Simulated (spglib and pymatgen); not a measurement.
## NiBi: a form to analyse

```cif
data_Bi2Ni2
_chemical_formula_sum 'Ni2 Bi2'
_space_group_name_H-M_alt 'P63/mmc'
_space_group_IT_number 194
_space_group_name_Hall '-P 6c 2c'
_cell_length_a 4.11794
_cell_length_b 4.11794
_cell_length_c 5.24381
_cell_angle_alpha 90.000
_cell_angle_beta 90.000
_cell_angle_gamma 120.000
loop_
_atom_site_label
_atom_site_type_symbol
_atom_site_symmetry_multiplicity
_atom_site_Wyckoff_symbol
_atom_site_fract_x
_atom_site_fract_y
_atom_site_fract_z
_atom_site_occupancy
Ni1 Ni 2 a 0.00000 0.00000 0.00000 1
Bi1 Bi 2 c 0.33333 0.66667 0.25000 1
```

Question: List the strongest reflections for Cu Kα radiation (λ = 1.54184 Å).

Answer: Simulated powder pattern, Cu Kα, λ = 1.54184 Å (kinematic, ideal powder, no thermal factors, no anomalous dispersion; the 30 strongest lines at most, above 1 %, up to 2θ = 90°):

| 2θ (°) | I/Imax (%) | hkl |
|---|---|---|
| 24.97 | 3.4 | (1 0 -1 0) |
| 30.31 | 100 | (1 0 -1 1) |
| 34.20 | 7.6 | (0002) |
| 42.81 | 35 | (1 0 -1 2) |
| 43.98 | 43 | (1 1 -2 0) |
| 54.34 | 20 | (2 0 -2 1) |
| 56.86 | 12 | (1 1 -2 2) |
| 58.84 | 16 | (1 0 -1 3) |
| 63.05 | 11 | (2 0 -2 2) |
| 72.04 | 3.3 | (0004) |
| 72.39 | 18 | (2 1 -3 1) |
| 76.28 | 7.8 | (2 0 -2 3) |
| 80.05 | 11 | (2 1 -3 2) |
| 80.86 | 7.3 | (3 0 -3 0) |
| 88.40 | 12 | (1 1 -2 4) |

Coordinates from mp-999318 of the Materials Project (computed, not measured). Worked out with spglib and pymatgen to 0.01 Å.
